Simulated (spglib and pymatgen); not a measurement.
Simulated powder pattern, Cu Kα, λ = 1.54184 Å (kinematic, ideal powder, no thermal factors, no anomalous dispersion; the 14 strongest lines at most, above 1 %, up to 2θ = 90°):

| 2θ (°) | I/Imax (%) |
|---|---|
| 14.93 | 6.1 |
| 21.17 | 100 |
| 26.01 | 5.7 |
| 30.12 | 51 |
| 37.11 | 46 |
| 43.11 | 35 |
| 48.51 | 26 |
| 53.49 | 12 |
| 58.17 | 28 |
| 66.89 | 12 |
| 71.04 | 14 |
| 75.08 | 7.4 |
| 79.05 | 9.9 |
| 82.97 | 15 |

Problem. Which structure gives this pattern?
A. Ba2DyCl7, P2₁/c (No. 14), a = 6.8592 Å, b = 15.6305 Å, c = 10.5900 Å, α = γ = 90.00°, β = 90.61°
B. Cs3DyCl6, Fm-3m (No. 225), a = b = c = 11.8687 Å, α = β = γ = 90.00°
C. K2DyCl5, Pnma (No. 62), a = 12.6654 Å, b = 8.5447 Å, c = 7.9167 Å, α = β = γ = 90.00°
D. CsDy2Cl7, Pnma (No. 62), a = 13.5258 Å, b = 6.9870 Å, c = 12.6654 Å, α = β = γ = 90.00°

Solution. B, Cs3DyCl6, Fm-3m (No. 225), a = b = c = 11.8687 Å, α = β = γ = 90.00°

Other candidates: Ba2DyCl7, DFT-relaxed, Materials Project mp-1214746; CsDy2Cl7, DFT-relaxed, Materials Project mp-1213680; K2DyCl5, DFT-relaxed, Materials Project mp-1212062.

Structure: Materials Project mp-1206092, relaxed with DFT. Worked out with spglib and pymatgen to 0.01 Å.
